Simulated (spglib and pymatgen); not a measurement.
Total pair distribution g(r) of the ideal crystal, all pairs weighted alike, broadened by a Gaussian of σ = 0.08 Å:

```
r (Å) | g(r)
      2.1 |  0.00
      2.2 |  0.01
      2.3 | ### 0.29
      2.4 | #################### 1.95
      2.5 | ############################ 2.77
      2.6 | ############# 1.34
      2.7 | ################## 1.83
      2.8 | ############################## 2.98
      2.9 | ####################### 2.30
      3.0 | ############### 1.46
      3.1 | ################### 1.85
      3.2 | ######## 0.75
      3.3 | ###### 0.57
      3.4 | ####### 0.73
      3.5 | ## 0.22
      3.6 |  0.04
      3.7 | ##### 0.49
      3.8 | ################# 1.71
      3.9 | ############## 1.40
      4.0 | ###### 0.57
      4.1 | ###### 0.56
      4.2 | #### 0.41
      4.3 | # 0.08
      4.4 | ## 0.25
      4.5 | ############### 1.47
      4.6 | #################### 2.01
      4.7 | ############# 1.26
      4.8 | #################### 1.98
      4.9 | ###################### 2.20
      5.0 | ########## 1.00
      5.1 | # 0.12
      5.2 |  0.03
      5.3 | ### 0.31
      5.4 | ########### 1.09
      5.5 | ############### 1.48
      5.6 | ############# 1.25
      5.7 | ##### 0.48
      5.8 | # 0.13
      5.9 | ##### 0.49
      6.0 | ############## 1.36
```

To which candidate does the pair distribution belong?
A) LaSF, P4/nmm, origin choice 1 (No. 129), a = b = 4.0487 Å, c = 6.9628 Å, α = β = γ = 90.00°
B) YSF, P4/nmm, origin choice 1 (No. 129), a = b = 3.7730 Å, c = 6.8267 Å, α = β = γ = 90.00°
C) GdSF, P4/nmm, origin choice 1 (No. 129), a = b = 3.8334 Å, c = 6.8587 Å, α = β = γ = 90.00°
D) GdTlS2, R-3m, hexagonal axes (No. 166), a = b = 4.0673 Å, c = 22.4608 Å, α = β = 90.00°, γ = 120.00°

C, GdSF, P4/nmm, origin choice 1 (No. 129), a = b = 3.8334 Å, c = 6.8587 Å, α = β = γ = 90.00°

Other candidates: LaSF, DFT-relaxed, Materials Project mp-5394; GdTlS2, DFT-relaxed, Materials Project mp-557655; YSF, DFT-relaxed, Materials Project mp-10086.

Structure: Materials Project mp-3799, relaxed with DFT. (spglib and pymatgen; tolerance 0.01 Å.)
